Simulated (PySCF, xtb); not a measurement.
BCl2H3O2Si, SMILES OB(O)[SiH](Cl)Cl.

GFN2-xTB run with xtb 6.7.1 at its own geometry gives an orbital gap of 4.40 eV and a dipole moment of 4.16 D.

Geometry optimised at B3LYP-D3(BJ)/def2-SVP. The structure was generated by enumeration, and PubChem lists no compound with its InChIKey, so it may never have been made. Other conformers were not sampled.

Question: What does CAM-B3LYP/def2-TZVP run with PySCF give? (The exact figures need the calculation; the answer reports its results.)

Answer: gap 9.85 eV (levels -9.77 and 0.09 eV), dipole 1.86 D.
